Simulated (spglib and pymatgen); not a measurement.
Tb4CdPd: one structure

A powder of Tb$_{4}$CdPd is cubic.

Simulated powder pattern, Cu Kα, λ = 1.54184 Å (kinematic, ideal powder, no thermal factors, no anomalous dispersion; the 18 strongest lines at most, above 1 %, up to 2θ = 90°):

```
2θ (°)  I/Imax (%)
------  ----------
28.39           24
31.99           47
33.99          100
37.11           31
38.88          6.3
45.87          3.4
47.37          5.3
51.20          7.9
54.83          9.1
57.02           44
58.31           13
68.07           15
70.01          6.9
71.16          8.7
74.58          4.3
84.91          8.3
86.00           12
87.82           13
```

Problem. Assign Miller indices and find the cell.

Solution. Centring F, a = b = c = 13.7051 Å, α = β = γ = 90.00°. Lines: 28.39° (331), 31.99° (422), 33.99° (511)+(333), 37.11° (440), 38.88° (531), 45.87° (444), 47.37° (551)+(711), 51.20° (731)+(553), 54.83° (733), 57.02° (660)+(822), 58.31° (555)+(751), 68.07° (933)+(755), 70.01° (10 2 0)+(862), 71.16° (951)+(773), 74.58° (10 4 0)+(864), 84.91° (884)+(12 0 0), 86.00° (11 5 1)+(777), 87.82° (10 6 4)+(12 2 2). The structure behind the pattern has space group F-43m (No. 216); the lines alone need not fix it.

The structure is the DFT-relaxed one (GGA, GGA+U or r2SCAN) of Materials Project entry mp-1208476. Analysis: spglib and pymatgen, 0.01 Å.
